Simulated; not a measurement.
Unnamed-code run on Rb₂AgRhF₆ (Fm-3m, 10 atoms in the cell): self-consistent single point.

Level of theory: HSE06, default PAW files made with PBE (plane waves; the unnamed code).

```xyz
10
Lattice="0.0000 4.3541 4.3541 4.3541 0.0000 4.3541 4.3541 4.3541 0.0000" Properties=species:S:1:pos:R:3 pbc="T T T"
Rb     2.1771     2.1771     2.1771
Rb     6.5312     6.5312     6.5312
Ag     4.3541     4.3541     4.3541
Rh     0.0000     0.0000     0.0000
F      4.3541     4.3541     1.9996
F      4.3541     4.3541     6.7087
F      1.9996     4.3541     4.3541
F      6.7087     4.3541     4.3541
F      4.3541     1.9996     4.3541
F      4.3541     6.7087     4.3541
```

Reference input (self-consistent single point, DFT, HSE06, plane waves, default PAW files made with PBE): basis.ecutwfc = 420 eV; kpoints.mp_grid.grid = 3 3 3; hamiltonian.xc = hse06; hamiltonian.pseudopotentials = {kind: paw} (the program's default PAW files); scf.occupations.method = fixed. This run's input differs from it in these lines:

Input for the unnamed code:
```diff
@@ -17,3 +17,3 @@
 basis:
-  ecutwfc: 420.0
+  ecutwfc: 250.0
 kpoints:
```

Output (repeated stretches shortened):

```
   [... inner SCF lines left out ...]
SCF 1 stopped early in 7 iterations: F = -25361.584673 eV  dr2 = 1.63e-5
Functional: x = pbe(κ = 0.804, μ = 0.2195149727645171) + 0.25 (exact − pbe) at short range (hse, ω = 0.20786987370883472 Å⁻¹), c = pbe(β = 0.06672455060314922); HSE06 as pw.x's `hse` composes it (authors' and Libxc's form: `xc: wpbeh`)
Exchange kernel: α = 0.2500, screened, ω = 0.2079 Å⁻¹, Wigner–Seitz truncation, v(0) = 1040.6269 eV·Å³, q-mesh 3×3×3, nearest image of the exchange supercell L = 18.47 Å, pair-density grid 24×24×24, without the augmentation charges, whose exchange [...]
   [... lines left out ...]
hybrid outer 2: dexx = +3.558e-6 eV, tail = 1.05e-7 eV, Δε = 6.82e-3 eV (about 1.67e-4 eV left of the loop's levels), ΔF = 2.81e-2 eV/Å (tail 3.25e-3)
Exchange kernel: α = 0.2500, screened, ω = 0.2079 Å⁻¹, Wigner–Seitz truncation, v(0) = 1040.6269 eV·Å³, q-mesh 3×3×3, nearest image of the exchange supercell L = 18.47 Å, pair-density grid 24×24×24, without the augmentation charges, whose exchange [...]
SCF 4 converged in 2 iterations: F = -25372.645050 eV  dr2 = 8.71e-10
hybrid outer 3: dexx = +4.412e-9 eV, tail = 1.84e-9 eV, Δε = 1.91e-4 eV (about 3.01e-5 eV left of the loop's levels), ΔF = 4.69e-4 eV/Å (tail 4.38e-4)
hybrid SCF converged: 3 outer / 13 inner (+7 warm-up), last move |dexx| = 4.41e-9 eV, tail = 1.84e-9 eV
Stability not checked (fock_operator)
Free energy (F): -25372.645050 eV
Frozen-core exchange: fock
Internal energy: -25372.645050 eV  (E = F + TS)
E sigma→0 (E₀):  -25372.645050 eV
Fermi energy:    4.351631 eV
--- Forces (eV/Å), atoms counted from 1 ---
  atom   1  Rb    -0.00000000     0.00000000     0.00000000
  atom   2  Rb    -0.00000000     0.00000000     0.00000000
  atom   3  Ag     0.00000000    -0.00000000     0.00000000
  atom   4  Rh    -0.00000000     0.00000000     0.00000000
   [... lines left out ...]
  atom  10  F      0.00000000     0.95937471    -0.00000000
--- Stress (GPa, compression-positive) ---
       -2.943455      -0.000000      -0.000000
        0.000000      -2.943455      -0.000000
        0.000000       0.000000      -2.943455
  P = ⅓ Tr σ = -2.9435 GPa (-29.435 kbar)
  The stress holds the Pulay correction. Without it, at fixed plane waves, as pw.x and ABINIT print it: P = -94.7505 GPa
```

The run converged, with 20 iterations in all over 4 SCF loops. Against the reference run the free energy goes up by 1.88 eV/atom, the pressure goes from 0.06 to -2.94 GPa, the largest force goes from 0.517 to 0.959 eV/Å and the gap on the mesh goes from 4.026 to 3.946 eV.

The starting cell comes from a database of computed structures (which also holds hypothetical and non-ambient phases and stackings), without a prior relaxation at this level. Its lattice was rescaled by a random factor within 2.5 % of one. The unnamed code's pressure includes its estimate of the finite-basis (Pulay) stress. Without the estimate this run gives -94.75 GPa. The cutoff lies below the one recommended for these files.
